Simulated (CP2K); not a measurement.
The N K edge of imidazolium was computed by TDDFT (CP2K XAS_TDP, aug-cc-pVDZ, TDA) at these levels: PBE, PBEh(45%) and PBEh(45%) + GW2X. The first three lines of N3 (bonded to 2 C and H) with a strength over 0.0015, energy in eV and strength:

```
run           first          second           third
  1  403.05 (0.038)  406.14 (0.018)  406.31 (0.002)
  2  397.90 (0.038)  400.99 (0.018)  401.15 (0.002)
  3  382.15 (0.017)  383.13 (0.009)  384.67 (0.005)
```

**Question.** Which run is which?

Run 1: PBEh(45%) + GW2X (45 % exact exchange). Run 2: PBEh(45%) (45 % exact exchange). Run 3: PBE (0 % exact exchange). Self-interaction lifts the core level, so the uncorrected lines rise with the share of exact exchange. The GW2X run keeps the spacings of its parent: 3.09 eV between the first two lines in run 1, 3.09 eV in run 2. Its shift is +5.15 eV, since the Kohn–Sham level at this share of exchange lies that far above the quasiparticle level.

Wall times in the study that this comes from, which may hold more runs than are used here (CP2K, core-level spectrum, C3H5N2, 10 atoms, charge +1, basis aug-cc-pVDZ), all on 2 threads of Arm Neoverse V1, shared host:

| level | runs | wall time |
| --- | --- | --- |
| PBEh(45%), all-electron | 2 | 24 to 59 s each |
| PBE, all-electron | 1 | 52 s |

[Banner, clock and machine lines of the logs are left out without a mark of their own.]

[Logs are printed without paths, hosts, clocks, repeated set-up lines and the standing remarks that a program may print on its own settings, such as how far it seeks lower states.]

[Hosts, paths, dates, database ids (printed as entryN), source tags and the programs' standing remarks are cut or masked in the printed files.]
